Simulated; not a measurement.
# Worked example: self-consistent single point of ScHO₂ (P1, 4 atoms in the cell) in the unnamed code

Method of the run: LDA (PW92), PAW files made with PBE (plane waves; the unnamed code).

This input was run:

Input for the unnamed code:
```yaml
crystal:
  lattice:
    - [1.616590, 0.933339, 4.530923]
    - [-1.616590, 0.933339, 4.530923]
    - [0.000000, -1.866677, 4.530923]
  atoms:
    - { symbol: Sc, position_ang: [0.078451, 0.173714, 0.168609] }
    - { symbol: H, position_ang: [-0.036456, -0.009080, 6.705598] }
    - { symbol: O, position_ang: [0.003907, -0.079902, 7.925504] }
    - { symbol: O, position_ang: [-0.045905, -0.084730, 5.589446] }
kpoints:
  mp_grid: { grid: [8, 8, 8] }
hamiltonian:
  xc: lda
  pseudopotentials: { paw: { folder: ./paw }, kind: paw }
scf:
  occupations: { method: fixed }
output:
  forces: true
  eigenvalues: true
  stress: true
```

Output, abridged:

```
WARN basis.ecutwfc = 420 eV, the default
WARN dft: RAYON_NUM_THREADS=1 ignored (pool sized by the plan → 1); use --threads N
basis.fft_grid_basis auto: the FFT boxes are laid along the combinations [[1, 0, -1], [0, 1, -1], [0, 0, 1]] of the cell's own vectors, 3.233, 3.233 and 4.900 …
Pseudopotentials: kind: paw
Pseudopotential: Sc, paw, valence charge 11
Pseudopotential: H, paw, valence charge 1
Pseudopotential: O, paw, valence charge 6
Crystal: 4 atoms, lattice volume = 41.018 Å³
Basis set: ecut = 420 eV, 831 PW (Γ), FFT grids on a1−a3, a2−a3, a3
Bands: 16, of which v1, the nominal top of the filled ones, is band 12 counted from 1 (11 counted from 0)
Symmetry: 1 space group operations
Space group: P1 (ITA 1), of the structure as read, at distance tolerance 3.4e-5 Å
k-points: 260 of 512 (time reversal used)
PAW frozen core: Sc, regenerated for the run's functional, and the local potential with it
PAW frozen core: O, regenerated for the run's functional, and the local potential with it
Initial density: superposition of atomic densities (chi_scale 0.1, normalization cell, long waves kept (reshape's long-wave potential 0.03 eV rms))
Initial wavefunctions: pseudopotential atomic-orbital guess
Eigensolver: davidson
Functional: x = slater, c = lda
SCF iter   1: F=—  HF=-3221.241546 eV  |F-HF|=—  |Δ(HF+E_count)|=         —  Δρ=7.59e-2  dr2=4.32e0  ethr=3.10e-3  ⟨swp⟩=3.2  Hψ=18029  notcnv=0  defer=458
all-band conjugate gradients solve this SCF's bands
preconditioner: auto → none
SCF iter   2: F=—  HF=-3220.503316 eV  |F-HF|=—  |Δ(HF+E_count)|=   7.38e-1  Δρ=6.60e-2  dr2=2.24e0  ethr=3.10e-3  ⟨swp⟩=3.0  Hψ=10905  notcnv=0  defer=500
SCF iter   3: F=—  HF=-3220.008447 eV  |F-HF|=—  |Δ(HF+E_count)|=   4.95e-1  Δρ=2.75e-2  dr2=1.72e-1  ethr=3.10e-3  ⟨swp⟩=2.0  Hψ=9101  notcnv=0  defer=9
SCF iter   4: F=—  HF=-3219.991964 eV  |F-HF|=—  |Δ(HF+E_count)|=   1.65e-2  Δρ=9.36e-3  dr2=2.04e-2  ethr=7.18e-4  ⟨swp⟩=2.0  Hψ=6879  notcnv=0  defer=518
SCF iter   5: F=—  HF=-3219.999508 eV  |F-HF|=—  |Δ(HF+E_count)|=   7.54e-3  Δρ=6.15e-3  dr2=1.48e-2  ethr=8.49e-5  ⟨swp⟩=2.0  Hψ=6372  notcnv=0  defer=519
SCF iter   6: F=—  HF=-3219.997005 eV  |F-HF|=—  |Δ(HF+E_count)|=   2.50e-3  Δρ=1.36e-3  dr2=8.99e-4  ethr=6.15e-5  ⟨swp⟩=2.0  Hψ=6361  notcnv=0  defer=520
SCF iter   7: F=—  HF=-3219.996906 eV  |F-HF|=—  |Δ(HF+E_count)|=   9.91e-5  Δρ=5.36e-4  dr2=1.23e-4  ethr=3.75e-6  ⟨swp⟩=2.9  Hψ=8733  notcnv=0  defer=520
SCF iter   8: F=—  HF=-3219.996894 eV  |F-HF|=—  |Δ(HF+E_count)|=   1.12e-5  Δρ=2.47e-4  dr2=3.22e-5  ethr=5.12e-7  ⟨swp⟩=1.1  Hψ=4199  notcnv=0  defer=25
SCF iter   9: F=—  HF=-3219.996888 eV  |F-HF|=—  |Δ(HF+E_count)|=   6.77e-6  Δρ=5.74e-5  dr2=2.02e-6  ethr=1.34e-7  ⟨swp⟩=2.0  Hψ=4878  notcnv=0
SCF iter  10: F=-3219.996887 eV  HF=-3219.996887 eV  |F-HF|=7.59e-8  |Δ(HF+E_count)|=   4.64e-7  Δρ=1.23e-5  dr2=8.44e-8  ethr=4.17e-10  ⟨swp⟩=5.5  Hψ=22298  notcnv=0
SCF 1 converged in 10 iterations: F = -3219.996887 eV  dr2 = 8.44e-8
SCF converged after 10 iterations
Free energy (F): -3219.996887 eV
Harris-Foulkes:  -3219.996887 eV  (|F-HF|=7.59e-8)
Internal energy: -3219.996887 eV  (E = F + TS)
E sigma→0 (E₀):  -3219.996887 eV
Fermi energy:    5.862380 eV
--- Per-component energies (eV) ---
  E_band       = -211.283588
  E_kinetic    = 558.010201
  E_local      = -1693.262511  (includes V_loc(G=0)·N_el)
  E_nonlocal   = 252.359560
  E_hartree    = 615.754349
  E_xc         = -235.869632
  E_vxc        = -299.344313  (∫ρ·V_xc dr)
  E_paw        = -1247.456108  (= ΣΔE_a)
  E_vpaw       = -260.559619  (= ΣTr[D̂ρ^β])
  E_aug_tail   = 0.000883  (compensation charges beyond the density's cutoff)
  E_ewald      = -1470.032395
  E_core_change = 0.498766  (= ΣΔE_core)
  E_smearing   = -0.000000  (= −TS)
  E_closure    = 0.000000  (closes the sum)
  Σ components = -3219.996887   (vs F -3219.996887, Δ=0.00e0)
--- Forces (eV/Å), atoms counted from 1 ---
  atom   1  Sc    -0.21369898    -2.34592050    -4.02519218
  atom   2  H      0.10973265    -0.20425904     1.90739300
  atom   3  O     -0.07272860     0.06312154     2.65307202
  atom   4  O      0.17671648     2.48707656    -0.53546333
  max |Σ_I F_I| component: 1.90e-4 eV/Å
--- Stress (GPa, compression-positive) ---
      -11.717339      -2.108019       1.161424
       -2.108019       6.289504       9.536907
        1.161424       9.536907      -1.389774
  P = ⅓ Tr σ = -2.2725 GPa (-22.725 kbar)
  The stress holds the Pulay correction. Without it, at fixed plane waves, as pw.x and ABINIT print it: P = -2.7849 GPa
--- Band table (eV; the first three rows and the last of 260) ---
  k-point 0: bands = ["-41.3980", "-20.5010", "-20.2063", "-20.0928", "-12.3958", "-9.3356", "-1.3141", "2.4732", "2.7357", "5.0066", "5.2482", "5.7544", "9.8811", "10.3072", "10.6195", "11.0574"]
  k-point 1: bands = ["-41.3885", "-20.5202", "-20.2702", "-20.1088", "-12.2795", "-9.3715", "-1.1414", "2.4191", "2.7970", "4.6859", "5.1331", "5.6414", "9.8345", "10.2060", "10.7802", "11.6062"]
  k-point 2: bands = ["-41.3657", "-20.6634", "-20.3153", "-20.1477", "-12.0150", "-9.4506", "-0.6960", "2.2199", "2.8957", "4.0692", "4.9914", "5.4237", "9.6306", "10.2702", "11.0100", "12.3847"]
  k-point 259: bands = ["-41.3977", "-20.5206", "-20.2086", "-20.0928", "-12.0265", "-9.9480", "-0.0503", "2.3524", "2.6209", "3.4284", "5.4747", "5.8624", "10.1135", "10.7239", "10.9763", "11.6871"]
```

The run converged in 10 iterations.

The starting cell comes from a database of computed structures (which also holds hypothetical and non-ambient phases and stackings), without a prior relaxation at this level. Its atoms were displaced at random from the sites of space group no. 166. Forces in this geometry exceed 1 eV/Å. The unnamed code's pressure includes its estimate of the finite-basis (Pulay) stress. Without the estimate this run gives -2.78 GPa.
